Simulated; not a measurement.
# HfGeO3 (built on the sites of a database entry of TiPbO3): phonons and vibrational spectra, part 2 of 2

The cell of HfGeO3 (built on the sites of a database entry of TiPbO3) is at rest. What are its phonons? After the zone centre comes a 2×2×2 q mesh on a 6×6×6 k mesh.

DFT PBEsol, scalar-relativistic, plane waves, PAW.

So far. Step 2 (Linear response at the zone centre): Before it was imposed, the acoustic sum rule was missed by 2.1e-4 eV/Å² and the charge sum rule by 1.8e-4 e. Small misses are needed for a sound result but don't prove that mesh and cutoff are converged. The lowest optical mode is imaginary, 235.4i cm⁻¹, so the energy falls along it.

The structure was built from a prototype and need not be the compound's stable phase.

**3. Phonons on a q mesh**

Stability and thermal properties need the whole zone. Linear response on a 2×2×2 q mesh gives force constants as far as a supercell of that size would, and the tensors from the zone-centre run are typed in so that the long-range dipole term is interpolated apart.

The input, input.yaml:

```yaml
crystal:
  lattice:
    - [4.0652779879, 0.0, 0.0]
    - [0.0, 4.0652779879, 0.0]
    - [0.0, 0.0, 4.0652779879]
  atoms:
    - { symbol: Hf, position: [0.5, 0.5, 0.5] }
    - { symbol: Ge, position: [0.0, 0.0, 0.0] }
    - { symbol: O, position: [0.0, 0.5, 0.5] }
    - { symbol: O, position: [0.5, 0.0, 0.5] }
    - { symbol: O, position: [0.5, 0.5, 0.0] }
kpoints:
  mp_grid: { grid: [6, 6, 6] }
hamiltonian:
  xc: pbesol
scf:
  occupations: { method: fixed }
output:
  eigenvalues: true
phonons:
  method: dfpt
  qmesh: [2, 2, 2]
  temperatures: { t_max: 1000, t_step: 50 }
  qpath:
    path:
      - [[0.0, 0.0, 0.0], [0.0, 0.5, 0.0], [0.5, 0.5, 0.0], [0.0, 0.0, 0.0], [0.5, 0.5, 0.5], [0.0, 0.5, 0.0]]
      - [[0.5, 0.5, 0.5], [0.5, 0.5, 0.0]]
    npoints: 10
  non_analytic_term:
    high_frequency_dielectric_tensor: [[8.3579, 0.0, 0.0], [0.0, 8.3579, 0.0], [0.0, 0.0, 8.3579]]
    born_effective_charges:
      - { species: Hf, tensor: [[5.5765, 0.0, 0.0], [0.0, 5.5765, 0.0], [0.0, 0.0, 5.5765]] }
      - { species: Ge, tensor: [[4.5159, 0.0, 0.0], [0.0, 4.5159, 0.0], [0.0, 0.0, 4.5159]] }
      - { species: O, tensor: [[-4.7441, 0.0, 0.0], [0.0, -2.6742, 0.0], [0.0, 0.0, -2.6742]] }
      - { species: O, tensor: [[-2.6742, 0.0, 0.0], [0.0, -4.7441, 0.0], [0.0, 0.0, -2.6742]] }
      - { species: O, tensor: [[-2.6742, 0.0, 0.0], [0.0, -2.6742, 0.0], [0.0, 0.0, -4.7441]] }
    source: "zone-centre run at this cell"
```

Launch:

```console
$ dft run input.yaml --threads 4 --pin off --max-ram 7168MiB --backend cpu --events-out ev --progress --plain --runs-dir out
```

Numbers of over 12 decimals in the logs are rounded to 6 here.

Output:

```text
[...]
Crystal: 5 atoms, lattice volume = 67.185 Å³
Basis set: ecut = 420 eV, 1357 PW (Γ), exchange–correlation on 60×60×60 points (8 copies of the dense FFT grid, shifted against one another)
Bands: 35, of which v1, the nominal top of the filled ones, is band 29 counted from 1 (28 counted from 0)
Symmetry: 48 space group operations
k-points: 20 of 216
[...]
SCF iter   1: F=—  HF=-21537.120588 eV  |F-HF|=—  |Δ(HF+E_count)|=         —  Δρ=1.34e-2  dr2=1.13e-1  ethr=1.77e-3  ⟨swp⟩=4.0  Hψ=2144  notcnv=0  defer=55
[...]
SCF iter  12: F=-21537.085307 eV  HF=-21537.085307 eV  |F-HF|=3.64e-12  |Δ(HF+E_count)|=  3.64e-12  Δρ=1.13e-7  dr2=7.42e-12  ethr=1.00e-12  ⟨swp⟩=10.2  Hψ=3507  notcnv=0
SCF 1 converged in 12 iterations: F = -21537.085307 eV  dr2 = 7.42e-12
[...]
NSCF: frozen V_eff on 20 k-points
[...]
DFPT response loops at q = (0, 0, 0) (fractional): preconditioner auto → Resta (q_TF=auto, 2.662 Å⁻¹)  ε∞=6.4 (no band partly filled); β = 1.00, the filter's whole step (`scf.mixing.beta` (0.50) is not read by the response loops at its default; to damp them type it under 1.00, their step now; it binds the ground state too); Broyden in place of MSR1
[...]
SCF converged after 12 iterations
Free energy (F): -21537.085307 eV
[...]
Internal energy: -21537.085307 eV  (E = F + TS)
E sigma→0 (E₀):  -21537.085307 eV
Fermi energy:    9.991545 eV
[...]
--- Band table (eV; the first three rows and the last of 20) ---
  k-point 0: bands = [... 25 lower, 9.0336, 9.6767, 9.6767, 9.6767, 14.3249, 14.3249, 14.3249, 14.6373, ... 2 higher]
  k-point 1: bands = [... 25 lower, 8.9211, 8.9827, 9.6272, 9.6272, 13.7781, 14.3077, 14.3077, 14.3747, ... 2 higher]
  k-point 2: bands = [... 25 lower, 8.7085, 9.0509, 9.6176, 9.6176, 12.3232, 13.9620, 13.9620, 14.4788, ... 2 higher]
  k-point 19: bands = [... 25 lower, 5.9140, 9.9915, 9.9915, 9.9915, 14.2939, 14.2939, 14.2939, 18.5466, ... 2 higher]
--- Phonons (Γ-DFPT): 4 representative perturbations + reference (Σ response iterations 14) ---
  ASR residual: 8.190e-5 → 0.000e0 eV/Å²; symmetrization residual: 4.897e-6 eV/Å²
  ASR residual per site (eV/Å²): 7.33e-7 1.81e-5 8.19e-5 8.19e-5 8.19e-5
[...]
--- Phonons (arbitrary-q DFPT): 4 irreducible q on the 2×2×2 mesh ---
  q = [0.0000, 0.0000, 0.0000] (star 1, of the zone-centre solve; hermiticity 4.50e-7, symmetrization 3.29e-12): -235.41 -235.41 -235.41 -156.25 -156.25 -156.25 -0.00 -0.00 -0.00 135.22 135.22 135.22 634.88 634.88 634.88
  q = [0.0000, 0.0000, -0.5000] (star 3, 9 solved perturbations in 504 linear systems a pass and spin channel, the states on 64 of 216 k-point pairs; hermiticity 3.24e-7, symmetrization 1.38e-12): -167.67 -167.67 -139.79 -139.79 -123.68 84.78 84.78 122.36 164.63 174.74 174.74 306.74 632.35 632.35 822.26
[...]
sum rule: each row above includes the acoustic sum rule's correction from the zone centre's row sums; it moved no ω² by more than (1.18 cm⁻¹)²
  mesh force constants: q→R imaginary residual 8.76e-18; ASR residual 8.190e-5 → 0.000e0 eV/Å²; symmetrization residual 5.329e-14 eV/Å²
  interpolated dispersion: 63 rows × 15 modes
  density of states and harmonic sums: on the 16×16×16 q-mesh, interpolated from the force constants of a 2×2×2 supercell (with the dipole–dipole term of supplied tensors)
  largest difference from the sums on the solved wave vectors: F 5.54e-3 eV, S 1.38e-5 and C_V 1.15e-5 eV/K
  zero-point energy: 0.209887 eV/cell   skipped modes (ω ≤ 0): 875, of them read as no rigid motion or as one in doubt: 872 (5.294e0 modes/cell left out, lowest -268.75 cm⁻¹)   left out of the sums: 3.53e-1 of the cell's modes: C_V's classical limit lies that fraction below 3 k_B per atom; for a crystal, a wire or a layer, F and S can be off by more, and a phonons.interpolated_qmesh denser along its periods is the remedy for the sampling
```

Elapsed: 2 min, on 4 threads of Arm Neoverse V1, shared host; peak memory 0.79 GiB; 7.8 min of CPU time.

Numbers from this step:

- gap on the k-mesh: 1.454 eV
- sum-rule residual before enforcement: 8.19e-5 eV/Å²
- lowest frequency on the path: -268.7 cm⁻¹
- highest frequency on the path or at a solved wavevector: 900.2 cm⁻¹
- lowest mode on the q mesh (acoustic modes at Γ apart): -268.8 cm⁻¹

Frequencies (cm⁻¹) solved at each irreducible wavevector; negative means imaginary. Frequencies by wavevector, by row:

| q in reciprocal lattice units | star | mode 1 | mode 2 | mode 3 | mode 4 | mode 13 | mode 14 | mode 15 |
| --- | --- | --- | --- | --- | --- | --- | --- | --- |
| 0 0 0 | 1 | -235.4 | -235.4 | -235.4 | -156.2 | 634.9 | 634.9 | 634.9 |
| 0 0 -0.5 | 3 | -167.7 | -167.7 | -139.8 | -139.8 | 632.4 | 632.4 | 822.3 |
| 0 -0.5 -0.5 | 3 | -268.8 | -209.9 | -209.9 | -100.5 | 630 | 704.5 | 869.9 |
| -0.5 -0.5 -0.5 | 1 | -265.6 | -265.6 | -265.6 | -170.5 | 696.7 | 696.7 | 900.2 |

Interpolated from a 2×2×2 q mesh, rough between the solved points, with the LO-TO term (at Γ the limit along the path; where Γ stands inside the path, tables give the limit on arrival). Phonon branches along the path, in cm⁻¹:

| point | branch 1 | branch 2 | branch 3 | branch 4 | branch 12 | branch 13 | branch 14 | branch 15 |
| --- | --- | --- | --- | --- | --- | --- | --- | --- |
| Γ | -235 | -235 | -156 | -156 | 280 | 635 | 635 | 726 |
| halfway | -210 | -210 | -141 | -127 | 293 | 634 | 634 | 774 |
| X | -168 | -168 | -140 | -140 | 307 | 632 | 632 | 822 |
| halfway | -230 | -184 | -181 | -142 | 322 | 631 | 678 | 838 |
| M | -269 | -210 | -210 | -100 | 329 | 630 | 704 | 870 |
| halfway | -230 | -182 | -182 | -143 | 312 | 633 | 668 | 796 |
| Γ | -235 | -235 | -156 | -156 | 280 | 635 | 635 | 726 |
| halfway | -216 | -216 | -201 | -133 | 316 | 668 | 668 | 815 |
| R | -266 | -266 | -266 | -170 | 301 | 697 | 697 | 900 |
| halfway | -227 | -226 | -191 | -159 | 320 | 667 | 682 | 853 |
| X | -168 | -168 | -140 | -140 | 307 | 632 | 632 | 822 |
| jump to R | -266 | -266 | -266 | -170 | 301 | 697 | 697 | 900 |
| halfway | -267 | -227 | -227 | -150 | 315 | 671 | 701 | 880 |
| M | -269 | -210 | -210 | -100 | 329 | 630 | 704 | 870 |

The phonon density of states has structure finer than the step of the table below, so its rows give means over 25 cm⁻¹, whole bins alone (the curve runs from -265 to 905 cm⁻¹). Peaks (cm⁻¹: height): -205.0: 0.0425, -155.0: 0.0464, 195.0: 0.0357, 315.0: 0.0451, 635.0: 0.0526, 825.0: 0.0132.

Tetrahedra on a 16×16×16 mesh, mean over bins of 10 cm-1. Interpolated from a 2×2×2 q mesh, rough between the solved points. The phonon density of states by wavenumber; means over each step:

| wavenumber (cm⁻¹) | phonon density of states (1/cm⁻¹/cell) |
| --- | --- |
| -250 | 0.0156 |
| -225 | 0.0316 |
| -200 | 0.0373 |
| -175 | 0.0308 |
| -150 | 0.0380 |
| -125 | 0.0294 |
| -100 | 0.0119 |
| -75 | 0.00567 |
| -50 | 0.00366 |
| -25 | 0.00310 |
| 0 | 0.00301 |
| 25 | 0.00437 |
| 50 | 0.00925 |
| 75 | 0.0208 |
| 100 | 0.0239 |
| 125 | 0.0239 |
| 150 | 0.0292 |
| 175 | 0.0344 |
| 200 | 0.0304 |
| 225 | 0.0170 |
| 250 | 0.0176 |
| 275 | 0.0131 |
| 300 | 0.0190 |
| 325 | 0.0240 |
| 350 | 0 |
| 375 | 0 |
| 400 | 0 |
| 425 | 0 |
| 450 | 0 |
| 475 | 0 |
| 500 | 0 |
| 525 | 0 |
| 550 | 0 |
| 575 | 0 |
| 600 | 0 |
| 625 | 0.0147 |
| 650 | 0.0307 |
| 675 | 0.0216 |
| 700 | 0.0128 |
| 725 | 5.2e-4 |
| 750 | 0.00186 |
| 775 | 0.00341 |
| 800 | 0.00601 |
| 825 | 0.0113 |
| 850 | 0.0104 |
| 875 | 0.00582 |

The partial phonon density of states has structure finer than the step of the table below, so its rows give means over 50 cm⁻¹, whole bins alone (the curve runs from -277 to 936 cm⁻¹). Peaks (cm⁻¹: height): Ge -155.4: 0.0230, 142.1: 0.00495; Hf 81.1: 0.0175, 195.5: 0.0206; O -208.8: 0.0258, 172.7: 0.0115, 317.6: 0.0287, 638.0: 0.0337, 828.7: 0.0116.

Phonopy on the run's constants, 15x15x15 mesh, Gaussian sigma 8.7 cm-1. Interpolated from a 2×2×2 q mesh, rough between the solved points. Table of partial phonon density of states by wavenumber; means over each step; values in 1/cm⁻¹/cell:

| wavenumber (cm⁻¹) | Ge | Hf | O |
| --- | --- | --- | --- |
| -250 | 0.00194 | 4.3e-6 | 0.0143 |
| -200 | 0.0114 | 4.4e-5 | 0.0232 |
| -150 | 0.0178 | 2.5e-4 | 0.0171 |
| -100 | 0.00591 | 3.9e-4 | 0.00825 |
| -50 | 0.00204 | 3.4e-4 | 0.00217 |
| 0 | 4.5e-4 | 2.1e-4 | 2.7e-4 |
| 50 | 0.00305 | 0.00527 | 0.00249 |
| 100 | 0.00362 | 0.0151 | 0.00528 |
| 150 | 0.00459 | 0.0154 | 0.00922 |
| 200 | 0.00394 | 0.0156 | 0.00890 |
| 250 | 0.00356 | 0.00389 | 0.00881 |
| 300 | 0.00148 | 0.00215 | 0.0170 |
| 350 | 1.6e-4 | 3.6e-4 | 0.00368 |
| 400 | 0 | 0 | 0 |
| 450 | 0 | 0 | 0 |
| 500 | 0 | 0 | 0 |
| 550 | 0 | 0 | 0 |
| 600 | 0 | 6.3e-5 | 0.00188 |
| 650 | 0 | 6.1e-4 | 0.0255 |
| 700 | 3.1e-7 | 6.1e-5 | 0.0120 |
| 750 | 1.6e-5 | 6.2e-5 | 0.00181 |
| 800 | 2.6e-5 | 7.8e-5 | 0.00649 |
| 850 | 1.4e-5 | 4.2e-5 | 0.00981 |
| 900 | 0 | 2.2e-6 | 0.00160 |

Symmetry leaves 4 wavevectors to solve. The lowest mode among them, the acoustic zeros apart, lies at q = (0, -0.5, -0.5) and is imaginary, 268.8i cm⁻¹, so the energy falls along it.

**4. Isotope substitution, element Ge, natural mass 72.63 amu**

An isotope changes the mass and not the force constants, so no new electronic calculation is needed; the shifts show which modes move this element.

The same force constants with the mass of Ge changed from 72.630 to 75.921 u (phonopy, no LO-TO term). Both lists are sorted by frequency; levels can cross, so a row need not hold one and the same mode. Modes under 3 cm⁻¹ are left out. Isotope shifts, by row, the first 40 of 57 rows:

| q | rank | natural mass (cm⁻¹) | changed mass (cm⁻¹) |
| --- | --- | --- | --- |
| 0 0 0 | 1 | -235.4 | -233.3 |
| 0 0 0 | 2 | -235.4 | -233.3 |
| 0 0 0 | 3 | -235.4 | -233.3 |
| 0 0 0 | 4 | -156.2 | -156.2 |
| 0 0 0 | 5 | -156.2 | -156.2 |
| 0 0 0 | 6 | -156.2 | -156.2 |
| 0 0 0 | 10 | 135.2 | 134.2 |
| 0 0 0 | 11 | 135.2 | 134.2 |
| 0 0 0 | 12 | 135.2 | 134.2 |
| 0 0 0 | 13 | 634.9 | 634.9 |
| 0 0 0 | 14 | 634.9 | 634.9 |
| 0 0 0 | 15 | 634.9 | 634.9 |
| 0 0 -0.5 | 1 | -167.7 | -164.9 |
| 0 0 -0.5 | 2 | -167.7 | -164.9 |
| 0 0 -0.5 | 3 | -139.8 | -139.8 |
| 0 0 -0.5 | 4 | -139.8 | -139.8 |
| 0 0 -0.5 | 5 | -123.7 | -123.7 |
| 0 0 -0.5 | 6 | 84.78 | 84.78 |
| 0 0 -0.5 | 7 | 84.78 | 84.78 |
| 0 0 -0.5 | 8 | 122.4 | 119.7 |
| 0 0 -0.5 | 9 | 164.6 | 164.6 |
| 0 0 -0.5 | 10 | 174.7 | 173.7 |
| 0 0 -0.5 | 11 | 174.7 | 173.7 |
| 0 0 -0.5 | 12 | 306.7 | 306.7 |
| 0 0 -0.5 | 13 | 632.4 | 632.4 |
| 0 0 -0.5 | 14 | 632.4 | 632.4 |
| 0 0 -0.5 | 15 | 822.3 | 822.2 |
| 0 -0.5 -0.5 | 1 | -268.8 | -268.8 |
| 0 -0.5 -0.5 | 2 | -209.9 | -207.5 |
| 0 -0.5 -0.5 | 3 | -209.9 | -207.5 |
| 0 -0.5 -0.5 | 4 | -100.5 | -98.25 |
| 0 -0.5 -0.5 | 5 | 77.5 | 77.5 |
| 0 -0.5 -0.5 | 6 | 136.3 | 135.6 |
| 0 -0.5 -0.5 | 7 | 136.3 | 135.6 |
| 0 -0.5 -0.5 | 8 | 147.6 | 147.6 |
| 0 -0.5 -0.5 | 9 | 147.6 | 147.6 |
| 0 -0.5 -0.5 | 10 | 255.9 | 254.6 |
| 0 -0.5 -0.5 | 11 | 255.9 | 254.6 |
| 0 -0.5 -0.5 | 12 | 328.7 | 328.7 |
| 0 -0.5 -0.5 | 13 | 630 | 630 |

A mode of this element alone would shift by -2.19 %. The highest zone-centre frequency without the field goes from 634.9 to 634.9 cm⁻¹ (-0.0 %).

**5. Isotope substitution, element Hf, natural mass 178.486 amu**

The same for Hf, from 178.49 to 173.94 u.

A mode of this element alone would shift by +1.30 %. The highest zone-centre frequency without the field goes from 634.9 to 635.1 cm⁻¹ (+0.0 %).

**6. Isotope substitution, element O, natural mass 15.999 amu**

The same for O, from 16.00 to 18.00 u.

A mode of this element alone would shift by -5.72 %. The highest zone-centre frequency without the field goes from 634.9 to 599.8 cm⁻¹ (-5.5 %).

**7. Outcome**

| Item | Value |
| --- | --- |
| space group (within 0.01 Å) | Pm-3m |
| volume per atom | 13.4 Å³ |
| gap on the k-mesh | 1.45 eV |
| highest optical mode at the zone centre (no LO-TO term) | 635 cm⁻¹ |
| top of the zone-centre spectrum with the field | 726 cm⁻¹ |
| lowest optical zone-centre mode | -235 cm⁻¹ |
| mean high-frequency dielectric constant | 8.36 |
| largest Born charge (third of the trace) | 5.58 e |
| lowest mode on the q mesh (acoustic modes at Γ apart) | -269 cm⁻¹ |
| highest frequency on the path or at a solved wavevector | 900 cm⁻¹ |
| imaginary modes on the 2×2×2 q mesh | yes |

Modes are clearly imaginary (beyond 10i cm⁻¹) at 4 of the 4 irreducible wavevectors, most at q = (0, -0.5, -0.5) (268.8i cm⁻¹), so this structure is not a minimum of the energy. Without the field, the optical modes at Γ span -235 to 635 cm⁻¹ (negative means imaginary). The highest mode in this list at Γ, 634.9 cm⁻¹, is mostly motion of O (97 % of the kinetic energy). With the macroscopic field of the longitudinal modes the top of the zone-centre spectrum lies at 726 cm⁻¹, against 635 cm⁻¹ without it. Among the real modes, the strongest infrared line is at 635 cm⁻¹. With the field response the log warns that the k mesh is coarse for the force constants too, so the frequencies may not be converged. The q mesh stands for a supercell only 8.1 Å across, so branches between the solved wavevectors are rough. Spin-orbit coupling is left out, which can matter for the heavy elements here. The starting cell was built on a prototype and not taken from a measurement, so the phase need not exist. These are harmonic frequencies at zero temperature: anharmonic shifts, linewidths and thermal expansion are left out.

[Logs are printed without paths, hosts, clocks, repeated set-up lines and the standing remarks that a program may print on its own settings, such as how far it seeks lower states.]

[Hosts, paths, dates, database ids (printed as entryN), source tags and the programs' standing remarks are cut or masked in the printed files.]
